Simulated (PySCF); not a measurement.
C₂H₃BF₂O, SMILES FB1OC[C@H]1F.

Geometry: B3LYP-D3(BJ)/def2-SVP. The structure was generated by enumeration; whether it is a known compound was not checked.

Level of theory: B3LYP-D3(BJ)/def2-SVP (PySCF 2.14.0).

Frequencies are harmonic and unscaled.

```tsv
mode	ν (cm⁻¹)	IR (km/mol)	Raman (Å⁴/amu)	depolarisation	moving atoms (share of kinetic energy)
1	145	5.4	0.0	–	O 41 %, F 22 %, C 18 %, H 18 %
2	189	4.9	0.2	0.64	F 80 %, C 10 %
3	351	7.0	0.9	0.70	F 34 %, C 22 %, B 18 %, H 16 %, O 10 %
4	450	6.6	0.8	0.42	C 31 %, F 29 %, H 23 %, O 11 %
5	625	5.9	3.4	0.65	F 36 %, C 27 %, O 20 %, B 12 %
6	642	22.2	2.6	0.14	B 48 %, F 28 %, O 12 %, H 9 %
7	810	7.0	6.7	0.18	C 32 %, H 25 %, F 19 %, B 14 %, O 10 %
8	888	27.1	7.0	0.70	C 40 %, H 37 %, O 11 %
9	958	71.9	2.3	0.45	C 48 %, O 37 %, H 13 %
10	1042	10.7	5.5	0.27	C 63 %, H 31 %
11	1142	69.3	5.1	0.67	C 36 %, H 32 %, F 19 %
12	1157	8.0	4.7	0.74	H 64 %, C 25 %
13	1186	28.9	3.9	0.69	H 72 %, C 18 %
14	1199	60.1	2.8	0.21	H 38 %, B 32 %, C 16 %, O 13 %
15	1315	43.9	3.9	0.72	H 70 %, C 13 %, B 9 %
16	1405	8.7	3.8	0.69	H 44 %, C 31 %, B 16 %
17	1469	62.7	11.2	0.61	H 80 %, B 11 %
18	1552	368.2	3.1	0.23	B 63 %, H 13 %, F 11 %
19	3065	25.2	84.0	0.19	H 95 %
20	3075	14.9	138.3	0.15	H 92 %
21	3143	15.1	76.0	0.75	H 89 %, C 11 %
```
